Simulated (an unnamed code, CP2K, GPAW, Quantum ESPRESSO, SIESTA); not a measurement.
## FeSi2 (P1, 3 atoms in the cell) computed with different codes at matched settings

Self-consistent single point.

```
CELL_PARAMETERS angstrom
      2.67941     0.00000     0.00000
      0.00000     2.67941     0.00000
      0.00000     0.00000     5.10487
ATOMIC_POSITIONS crystal
  Fe 0.00605 0.00797 0.01513
  Si 0.51696 0.53068 0.71494
  Si 0.47700 0.46136 0.26993
```

Shared settings, as the unnamed code writes them: kpoints.mp_grid.grid = 9 9 5; scf.occupations.method = gaussian; scf.occupations.width = 0.1 eV. Potentials and cutoffs stand in the table.

```
code                                                                                                                                      model  pressure (GPa)  largest force (eV/Å)       cutoff
----------------  -----------------------------------------------------------------------------------------------------------------------------  --------------  --------------------  -----------
CP2K                                                                 PBEsol, GPW, DZVP-MOLOPT-SR-GTH basis, GTH-PBE potentials (GTH_POTENTIALS)            2.69                 1.897  grid 600 Ry
Quantum ESPRESSO                                                                           PBEsol, GBRV 1.5 ultrasoft (PBESOL) pseudopotentials            0.66                 1.836        50 Ry
GPAW                                                                                      PBEsol, GPAW PAW datasets PBEsol (made by gpaw-setup)            2.84                 1.916       800 eV
SIESTA            GGA PBEsol, numerical atomic orbitals DZP, PseudoDojo PBEsol standard norm-conserving potentials (rewritten from UPF to PSML)            0.20                 1.865  grid 300 Ry
unnamed                                                                                                         PBEsol, PAW files made with PBE            0.71                 1.828      default
```

Size of the force on each atom (eV/Å): Sizes of forces hide their directions.

| code | Fe1 | Si2 | Si3 |
|---|---|---|---|
| CP2K | 1.897 | 1.468 | 1.047 |
| Quantum ESPRESSO | 1.836 | 1.475 | 1.005 |
| GPAW | 1.916 | 1.374 | 1.097 |
| SIESTA | 1.865 | 1.455 | 1.036 |
| unnamed code | 1.828 | 1.471 | 1.001 |

On the unnamed code's run: spin polarisation is off.

The spread over the programs that give each value: pressure within 2.64 GPa; largest force within 0.088 eV/Å.

CP2K and SIESTA use small atom-centred bases, whose incompleteness enters pressures, forces and empty levels differently from a plane-wave cutoff. The unnamed code's pressure is given at a fixed set of plane waves, as the other plane-wave codes print theirs; with its correction for the finite basis it is 0.77 GPa. In the pressure, CP2K (by 1.97) and GPAW (by 2.12) lie more than 1 GPa from the median of the plane-wave programs. In the force vectors, GPAW (by 0.181) lies more than 0.08 eV/Å from the median of the plane-wave programs.

The starting cell comes from a database of computed structures (which also holds hypothetical and non-ambient phases and stackings), without a prior relaxation at this level. Its atoms were displaced at random from the sites of space group no. 123.

Keys are those of the unnamed code.
